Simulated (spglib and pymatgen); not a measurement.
## Y(SiAu)₂ structure problem

Given:

```cif
data_Au2Si2Y
_chemical_formula_sum 'Y1 Si2 Au2'
_space_group_name_H-M_alt 'P 1'
_space_group_IT_number 1
_cell_length_a 5.91934
_cell_length_b 5.91934
_cell_length_c 5.91934
_cell_angle_alpha 138.030
_cell_angle_beta 138.030
_cell_angle_gamma 60.857
loop_
_space_group_symop_operation_xyz
  'x, y, z'
loop_
_atom_site_label
_atom_site_type_symbol
_atom_site_fract_x
_atom_site_fract_y
_atom_site_fract_z
_atom_site_occupancy
Y1 Y 0.00000 0.00000 0.00000 1
Si1 Si 0.38808 0.38808 0.00000 1
Si2 Si 0.61192 0.61192 0.00000 1
Au1 Au 0.25000 0.75000 0.50000 1
Au2 Au 0.75000 0.25000 0.50000 1
```

Find the space group, the conventional cell and the occupied Wyckoff positions.

Tetragonal, point group 4/mmm, Pearson symbol tI10; the primitive cell holds 5 atoms. Sites, in one of the equivalent choices of origin:

Space group I4/mmm (No. 139); a = 4.2397 Å, b = 4.2397 Å, c = 10.2080 Å, α = 90.00°, β = 90.00°, γ = 90.00°

```
atom  site  symmetry       x       y       z
----  ----  --------  ------  ------  ------
Y       2a     4/mmm  0.0000  0.0000  0.0000
Si      4e       4mm  0.0000  0.0000  0.3881
Au      4d      -4m2  0.0000  0.5000  0.2500
```

The structure is the DFT-relaxed one (GGA, GGA+U or r2SCAN) of Materials Project entry mp-570452. Analysis: spglib and pymatgen, 0.01 Å.
